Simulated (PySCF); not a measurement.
Gas-phase reaction: SnHCl3 + 2 HCl → SnH3Cl + 2 Cl2

Energies from PySCF (xtb for GFN2), thermal terms from the rigid-rotor harmonic-oscillator model, ideal gas at 1 bar. † marks an energy on the PBE0/def2-TZVP geometry and frequencies; other levels use their own. MP2 freezes the core. All species are closed-shell singlets. Sn: scalar-relativistic def2 core potential, no spin-orbit coupling. SnHCl3, SnH3Cl: computed as isolated molecules; such fragments, hydroxides, amides, oligomers or adducts are transient or little studied in the gas. MP2 isn't extrapolated to the basis-set limit.

```json
[
 {"level": "GFN2-xTB", "ΔH°(298 K), kJ": "331"},
 {"level": "MP2/def2-TZVPP†", "ΔH°(298 K), kJ": "547"},
 {"level": "PBE/def2-TZVP†", "ΔH°(298 K), kJ": "474"},
 {"level": "PBE0/def2-QZVP†", "ΔH°(298 K), kJ": "(withheld)"},
 {"level": "PBE0/def2-SVP†", "ΔH°(298 K), kJ": "529"},
 {"level": "PBE0/def2-TZVP", "ΔH°(298 K), kJ": "(withheld)"},
 {"level": "ωB97X-V/def2-TZVP†", "ΔH°(298 K), kJ": "(withheld)"}
]
```

Task: Fill in the missing entries.

Result: 
- PBE0/def2-QZVP†, ΔH°(298 K), kJ: 500
- PBE0/def2-TZVP, ΔH°(298 K), kJ: 497
- ωB97X-V/def2-TZVP†, ΔH°(298 K), kJ: 507
